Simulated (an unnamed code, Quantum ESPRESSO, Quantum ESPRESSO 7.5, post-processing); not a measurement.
**C6 chain between two In chains: ballistic transmission**

Wanted: the transmission near the Fermi level and the conductance of this junction: C6 chain between two In chains.

Method: plane-wave DFT, PBE, GBRV ultrasoft pseudopotentials (cross-check by the unnamed code with PAW datasets), in Quantum ESPRESSO 7.5.

Most raw output is cut from this account.

### 1. Starting point

The cell holds 16 atoms: 10 In and 6 C. Cell: a = 7.500 Å, b = 7.500 Å, c = 37.011 Å, α = 90.0°, β = 90.0°, γ = 90.0°. Regions: left lead, 5 atoms (5 In); channel, 6 atoms (6 C); right lead, 5 atoms (5 In). Vacuum lies along a and b. The structure is stacked along c, and the current runs across the ab planes.

Coordinates:

```cif
data_structure
_symmetry_space_group_name_H-M 'P 1'
_symmetry_Int_Tables_number 1
_cell_length_a 7.5000
_cell_length_b 7.5000
_cell_length_c 37.0114
_cell_angle_alpha 90.000
_cell_angle_beta 90.000
_cell_angle_gamma 90.000
_cell_volume 2081.89
loop_
_atom_site_label
_atom_site_type_symbol
_atom_site_fract_x
_atom_site_fract_y
_atom_site_fract_z
_atom_site_occupancy
In1 In 0.50000 0.50000 0.00000 1
In2 In 0.50000 0.50000 0.07971 1
In3 In 0.50000 0.50000 0.15941 1
In4 In 0.50000 0.50000 0.23912 1
In5 In 0.50000 0.50000 0.31882 1
C6 C 0.50000 0.50000 0.37409 1
C7 C 0.50000 0.50000 0.40733 1
C8 C 0.50000 0.50000 0.44353 1
C9 C 0.50000 0.50000 0.47676 1
C10 C 0.50000 0.50000 0.51297 1
C11 C 0.50000 0.50000 0.54620 1
In12 In 0.50000 0.50000 0.60147 1
In13 In 0.50000 0.50000 0.68118 1
In14 In 0.50000 0.50000 0.76088 1
In15 In 0.50000 0.50000 0.84059 1
In16 In 0.50000 0.50000 0.92029 1
```

### 2. SCF with pw.x

One periodic cell holds a stretch of lead, the junction and more lead; the atoms stay as built.

The input, scf.in:

```
&control
  prefix = 'scf'
  outdir = './out'
  pseudo_dir = './pseudo'
  calculation = 'scf'
  tprnfor = .true.
/
&system
  ibrav = 0
  nat = 16
  ntyp = 2
  ecutwfc = 34
  ecutrho = 170
  occupations = 'smearing'
  smearing = 'mv'
  degauss = 0.01
/
&electrons
  conv_thr = 1e-07
  mixing_beta = 0.25
  electron_maxstep = 120
  mixing_mode = 'local-TF'
/
ATOMIC_SPECIES
  In  114.8180  in_pbe_v1.4.uspp.F.UPF
  C   12.0110  c_pbe_v1.2.uspp.F.UPF
CELL_PARAMETERS angstrom
  7.50000000000000 0.00000000000000 0.00000000000000
  0.00000000000000 7.50000000000000 0.00000000000000
  0.00000000000000 0.00000000000000 37.01140000000000
ATOMIC_POSITIONS crystal
  In  0.500000000000 0.500000000000 0.000000000000
  In  0.500000000000 0.500000000000 0.079705171920
  In  0.500000000000 0.500000000000 0.159410343840
  In  0.500000000000 0.500000000000 0.239115515760
  In  0.500000000000 0.500000000000 0.318820687680
  C   0.500000000000 0.500000000000 0.374092847069
  C   0.500000000000 0.500000000000 0.407325850954
  C   0.500000000000 0.500000000000 0.443530912097
  C   0.500000000000 0.500000000000 0.476763915983
  C   0.500000000000 0.500000000000 0.512968977126
  C   0.500000000000 0.500000000000 0.546201981011
  In  0.500000000000 0.500000000000 0.601474140400
  In  0.500000000000 0.500000000000 0.681179312320
  In  0.500000000000 0.500000000000 0.760884484240
  In  0.500000000000 0.500000000000 0.840589656160
  In  0.500000000000 0.500000000000 0.920294828080
K_POINTS automatic
  1 1 3 0 0 0
```

Run with:

```
> OMP_NUM_THREADS=1 mpirun -n 4 pw.x -nk 1 -in scf.in > scf.out
```

Numbers from this step:

- free energy: -19078.0499 eV
- Fermi energy: -1.448 eV

The run needed 36 iterations to bring the estimated error under 1e-07 Ry; the largest force on any atom, held or free, is 1.73 eV/Å.

### 3. Transmission with pwcond.x

prefixt takes both regions from one run: the lead from 0 to bdl, the scattering region from bdl to bds (units of alat). ikind = 1 puts the same lead on both sides. The program's T_tot counts both spins in a run without spin; the tables below give T per spin.

The input, cond.in:

```
&inputcond
  outdir = './out'
  prefixt = 'scf'
  tran_file = 'cond.dat'
  bdl = 0.7866666667
  bds = 4.9348533333
  ikind = 1
  ewind = 4.0
  epsproj = 1e-05
  nz1 = 7
  energy0 = 2.0
  denergy = -0.1
/
1
  0.00000000 0.00000000 1.00000000
41
```

Run with:

```
> OMP_NUM_THREADS=1 mpirun -n 4 pwcond.x -in cond.in > cond.out
```

This step gave:

* lead channels at the Fermi level, one spin: 3
* transmission at the Fermi level, one spin: 1.151
* conductance: 1.151 G₀

Per spin. The open channels by energy, zero at the Fermi level:

energy (eV), open channels and a bar:
```
    -2.00       1.00 ##########
    -1.80       0.00 
    -1.60       0.00 
    -1.40       0.00 
    -1.20       1.00 ##########
    -1.00       1.00 ##########
    -0.90       1.00 ##########
    -0.70       1.00 ##########
    -0.50       1.00 ##########
    -0.30       1.00 ##########
    -0.10       3.00 ##############################
     0.00       3.00 ##############################
     0.10       3.00 ##############################
     0.30       3.00 ##############################
     0.50       3.00 ##############################
     0.70       3.00 ##############################
     0.90       3.00 ##############################
     1.00       3.00 ##############################
     1.20       3.00 ##############################
     1.40       3.00 ##############################
     1.60       3.00 ##############################
     1.80       3.00 ##############################
     2.00       3.00 ##############################
```

Per spin. Table of transmission by energy, zero at the Fermi level:

energy (eV), transmission and a bar:
```
    -2.00       0.00 
    -1.90       0.00 
    -1.80       0.00 
    -1.70       0.00 
    -1.60       0.00 
    -1.50       0.00 
    -1.40       0.00 
    -1.20       0.00 
    -1.10       0.00 
    -1.00       0.00 
    -0.90       0.00 
    -0.80       0.00 
    -0.70       0.00 
    -0.60       0.00 
    -0.50       0.00 
    -0.40       0.00 
    -0.30       0.00 
    -0.20       0.00 
    -0.10       1.00 ###############
     0.00       1.15 #################
     0.10       1.16 #################
     0.20       1.15 #################
     0.30       1.22 ##################
     0.40       1.36 ####################
     0.50       1.52 #######################
     0.60       1.66 #########################
     0.70       1.76 ##########################
     0.80       1.85 ############################
     0.90       1.92 #############################
     1.00       1.98 ##############################
     1.10       1.91 #############################
     1.20       1.99 ##############################
     1.40       2.00 ##############################
     1.50       2.00 ##############################
     1.60       2.00 ##############################
     1.70       2.00 ##############################
     1.80       2.00 ##############################
     1.90       2.00 ##############################
     2.00       2.00 ##############################
```

At no point does T exceed the number of channels.

### 4. The open system, with ewind = 2.0 and epsproj = 0.001

A sensitivity test on the input.

The input, cond.w.in:

```
&inputcond
  outdir = './out'
  prefixt = 'scf'
  tran_file = 'cond.w.dat'
  bdl = 0.7866666667
  bds = 4.9348533333
  ikind = 1
  ewind = 2.0
  epsproj = 0.001
  nz1 = 7
  energy0 = 2.0
  denergy = -0.1
/
1
  0.00000000 0.00000000 1.00000000
41
```

Run with:

```
> OMP_NUM_THREADS=1 mpirun -n 4 pwcond.x -in cond.w.in > cond.w.out
```

The changed values were drawn from a wide range, not chosen for quality; the comparison shows what they did here together.

Beside the run it was changed from:

| quantity | this run | unchanged run | difference |
| --- | --- | --- | --- |
| transmission at the Fermi level, one spin | 1.133 | 1.151 | -0.018 |
| lead channels at the Fermi level, one spin | 3 | 3 | 0 |

Over all energies T moves by up to 0.025, at -0.1 eV.

The physical values in this table move by up to 1.5 %.

### 5. The same in the unnamed code

A second code with its own PAW datasets, on the same atoms.

Level of this step: plane-wave DFT, PBE, unnamed-code PAW (unnamed code).

The input, input.yaml:

```yaml
crystal:
  lattice:
    - [7.5, 0.0, 0.0]
    - [0.0, 7.5, 0.0]
    - [0.0, 0.0, 37.0114]
  atoms:
    - { symbol: In, position: [0.5, 0.5, 0.0] }
    - { symbol: In, position: [0.5, 0.5, 0.0797051719] }
    - { symbol: In, position: [0.5, 0.5, 0.1594103438] }
    - { symbol: In, position: [0.5, 0.5, 0.2391155158] }
    - { symbol: In, position: [0.5, 0.5, 0.3188206877] }
    - { symbol: C, position: [0.5, 0.5, 0.3740928471] }
    - { symbol: C, position: [0.5, 0.5, 0.407325851] }
    - { symbol: C, position: [0.5, 0.5, 0.4435309121] }
    - { symbol: C, position: [0.5, 0.5, 0.476763916] }
    - { symbol: C, position: [0.5, 0.5, 0.5129689771] }
    - { symbol: C, position: [0.5, 0.5, 0.546201981] }
    - { symbol: In, position: [0.5, 0.5, 0.6014741404] }
    - { symbol: In, position: [0.5, 0.5, 0.6811793123] }
    - { symbol: In, position: [0.5, 0.5, 0.7608844842] }
    - { symbol: In, position: [0.5, 0.5, 0.8405896562] }
    - { symbol: In, position: [0.5, 0.5, 0.9202948281] }
kpoints:
  mp_grid: { grid: [1, 1, 4] }
hamiltonian:
  xc: pbe
scf:
  occupations: { method: fermi_dirac, width: 0.1 }
  convergence: { dr2_threshold: 1.0e-08 }
output:
  transmission:
    leads: [[0, 1]]
    e_range: [-2.0, 2.0]
    de: 0.05
    kmesh: [1, 1]
    reduced_basis: true
  write_potential: true
  write_density: true
  volumetric_format: npy
  elf: true
```

Run with:

```
> dft run input.yaml --threads 4 --pin off --max-ram 8192MiB --backend cpu --events-out ev --progress --plain --runs-dir out
```

Elapsed: 45 s, on 4 threads; peak memory 3.3 GiB; 2.8 min of CPU time.

This step gave:

* free energy: -57464.4097 eV
* energy at zero smearing: -57464.0294 eV
* smearing term TS: 0.7606 eV
* Fermi energy: -1.456 eV
* symmetry operations: 16
* transmission at the Fermi level, one spin: 0.9303
* step of the lead's Hamiltonian over a period: 23.1 meV

Per spin. Table of transmission by energy, zero at the Fermi level:

| energy (eV) | transmission |
| --- | --- |
| -2.000 | 0 |
| -1.800 | 0 |
| -1.600 | 0 |
| -1.400 | 0 |
| -1.200 | 1.3e-6 |
| -1.000 | 4.3e-6 |
| -0.800 | 5.9e-6 |
| -0.600 | 6.8e-6 |
| -0.400 | 7.4e-6 |
| -0.200 | 7.9e-6 |
| 0.000 | 0.930 |
| 0.200 | 1.18 |
| 0.400 | 1.40 |
| 0.600 | 1.65 |
| 0.800 | 1.85 |
| 1.000 | 1.96 |
| 1.200 | 1.99 |
| 1.400 | 2.00 |
| 1.600 | 2.00 |
| 1.800 | 2.00 |
| 2.000 | 2.00 |

Per spin. Table of open channels by energy, zero at the Fermi level:

energy (eV), open channels and a bar:
```
   -1.400       0.00 
   -1.200       1.00 ##########
   -1.000       1.00 ##########
   -0.800       1.00 ##########
   -0.600       1.00 ##########
   -0.400       1.00 ##########
   -0.200       1.00 ##########
    0.000       3.00 ##############################
    0.200       3.00 ##############################
    0.400       3.00 ##############################
    0.600       3.00 ##############################
    0.800       3.00 ##############################
    1.000       3.00 ##############################
    1.200       3.00 ##############################
    1.400       3.00 ##############################
    1.600       3.00 ##############################
    1.800       3.00 ##############################
    2.000       3.00 ##############################
```

ELF in the ca plane at fractional y = 0.500, with atoms of In and C within 0.2 Å of it. It is the smooth field of the valence electrons, not physical close to the nuclei.

Ten even steps from '0' (0.00) to '9' (0.88), each cell a mean:
```
00000000000000000000000000000000000000000000
00000000000000000000000000000000000000000000
00111000011110000111000000000000000000000000
12232211123321001232100000000000000000000000
23444321234432112443210011110000011000001111
34444432345443224543211233332111233211123333
33333433443333335533222566665434566543456666
33333333433333345333323787887777788777778878
33101334331013345320124986896797599669858967
32000233320002244300014961781496078239716923
32000333330002244310024973893597289459737945
33223334333223345332223887897788799778779978
33333333433333345433223677776555677765567777
34444433344443235543222355444222345432234455
23444322245443113554211122221000122110012222
12343211134431112343200001000000000000000010
01222100112210001222100000000000000000000000
00000000000000000010000000000000000000000000
00000000000000000000000000000000000000000000
00000000000000000000000000000000000000000000
```
Columns run along c (16.0 Å, from fractional 0.13 to 0.56 of the cell), rows up along a (7.5 Å). Atoms in or near the plane, at fractional coordinates: In at (0.16, 0.50), In at (0.24, 0.50), In at (0.32, 0.50), C at (0.37, 0.50), C at (0.41, 0.50), C at (0.44, 0.50), C at (0.48, 0.50), C at (0.51, 0.50), C at (0.55, 0.50).

Valence density in the ca plane at fractional y = 0.500, with atoms of In and C within 0.2 Å of it. It is the smooth field of the valence electrons, not physical close to the nuclei.

Ten steps, logarithmic in the rise over the least value, from '0' (0 e/Å³) to '9' (11 e/Å³), each cell a mean:
```
00000000000000000000000000000000000000000000
00000000000000000000000000000000000000000000
00000000000000000000000000000000000000000000
00000000000000000000000000000000000000000000
00000000000000000000000000000000000000000000
00000000000000000000000000000000010000000100
11111111111111111111111112211111222110112221
23333333333333333333322345432112454321124543
45555555555555555555543578753224787532246875
56666666666666666666654699963235899632258997
55566555556665555666554589853225898632247986
34444444444444444444433466642123566421235664
22222222222222222222221233321112233211112332
00000000000000000000000011110000111100011111
00000000000000000000000000000000000000000000
00000000000000000000000000000000000000000000
00000000000000000000000000000000000000000000
00000000000000000000000000000000000000000000
00000000000000000000000000000000000000000000
00000000000000000000000000000000000000000000
```
Columns run along c (16.0 Å, from fractional 0.36 to 0.79 of the cell), rows up along a (7.5 Å). Atoms in or near the plane, at fractional coordinates: C at (0.37, 0.50), C at (0.41, 0.50), C at (0.44, 0.50), C at (0.48, 0.50), C at (0.51, 0.50), C at (0.55, 0.50), In at (0.60, 0.50), In at (0.68, 0.50), In at (0.76, 0.50).

The unnamed code finds T = 0.930 against pwcond's 1.15.

### 6. All levels side by side

All levels:

| step | T at the Fermi level (per spin) | conductance (G0) | r.m.s. T(E) from the first | CPU time of the step (s) | peak memory (GiB) |
| --- | --- | --- | --- | --- | --- |
| unnamed code | 0.9303 | - | 0 | 165.9 | 3.295 |
| pwcond | 1.151 | 1.151 | 0.07915 | - | - |
| pwcond, changed setting | 1.133 | 1.133 | 0.07576 | - | - |

Per spin. The transmission by energy, zero at the Fermi level:

| energy (eV) | unnamed code | pwcond | pwcond, changed setting |
| --- | --- | --- | --- |
| -2.00 | 0 | 4.5e-6 | 6.7e-6 |
| -1.90 | 0 | 0 | 0 |
| -1.80 | 0 | 0 | 0 |
| -1.70 | 0 | 0 | 0 |
| -1.60 | 0 | 0 | 0 |
| -1.50 | 0 | 0 | 0 |
| -1.40 | 0 | 0 | 0 |
| -1.20 | 1.3e-6 | 3.5e-8 | 0 |
| -1.10 | 3.1e-6 | 2.1e-6 | 2.0e-6 |
| -1.00 | 4.3e-6 | 3.5e-6 | 3.5e-6 |
| -0.90 | 5.2e-6 | 4.5e-6 | 4.5e-6 |
| -0.80 | 5.9e-6 | 5.2e-6 | 5.3e-6 |
| -0.70 | 6.4e-6 | 5.8e-6 | 5.9e-6 |
| -0.60 | 6.8e-6 | 6.3e-6 | 6.4e-6 |
| -0.50 | 7.1e-6 | 6.7e-6 | 6.8e-6 |
| -0.40 | 7.4e-6 | 7.0e-6 | 7.2e-6 |
| -0.30 | 7.7e-6 | 7.3e-6 | 7.5e-6 |
| -0.20 | 7.9e-6 | 7.6e-6 | 7.8e-6 |
| -0.10 | 0.569 | 1.00 | 0.977 |
| 0.00 | 0.930 | 1.15 | 1.13 |
| 0.10 | 1.07 | 1.16 | 1.15 |
| 0.20 | 1.18 | 1.15 | 1.13 |
| 0.30 | 1.29 | 1.22 | 1.20 |
| 0.40 | 1.40 | 1.36 | 1.34 |
| 0.50 | 1.53 | 1.52 | 1.50 |
| 0.60 | 1.65 | 1.66 | 1.64 |
| 0.70 | 1.76 | 1.76 | 1.75 |
| 0.80 | 1.85 | 1.85 | 1.84 |
| 0.90 | 1.91 | 1.92 | 1.91 |
| 1.00 | 1.96 | 1.98 | 1.98 |
| 1.10 | 1.98 | 1.91 | 1.89 |
| 1.20 | 1.99 | 1.99 | 1.98 |
| 1.40 | 2.00 | 2.00 | 2.00 |
| 1.50 | 2.00 | 2.00 | 2.00 |
| 1.60 | 2.00 | 2.00 | 2 |
| 1.70 | 2.00 | 2.00 | 2 |
| 1.80 | 2.00 | 2 | 2.00 |
| 1.90 | 2 | 2.00 | 2.00 |
| 2.00 | 2.00 | 2.00 | 2.00 |

### 7. Worked from the printed numbers

G = 1.15 × 77.48 µS = 89.2 µS a cell, a resistance of 11.2 kΩ.

### 8. Summary of results

```
conductance from T at the Fermi level, a cell (G₀ = 2e²/h) : 1.15 G₀
lead channels per spin                                     : 3.00
the same conductance by unnamed                            : 0.930 G₀
```

**Reading.** The junction conducts 1.15 G₀ a cell at the Fermi level (PBE, GBRV ultrasoft). At the Fermi level the junction passes 38 % of what the leads offer. At the Fermi level pwcond and the unnamed code differ by 24 %; unlike potentials, short leads and band edges at slightly different energies can each add to that; the cause was not traced. Over -2 to 2 eV, T lies between 0 and 2 per spin. The geometry is as built, not relaxed, and the leads are short.

[Logs are printed without paths, hosts, clocks, repeated set-up lines and the standing remarks that a program may print on its own settings, such as how far it seeks lower states.]

[Hosts, paths, dates, database ids (printed as entryN), source tags and the programs' standing remarks are cut or masked in the printed files.]

[Maps of the electrostatic potential energy from the unnamed code leave out the sawtooth potential of an applied field or a dipole correction, so their vacuum need not be flat; planar profiles and work functions include it.]
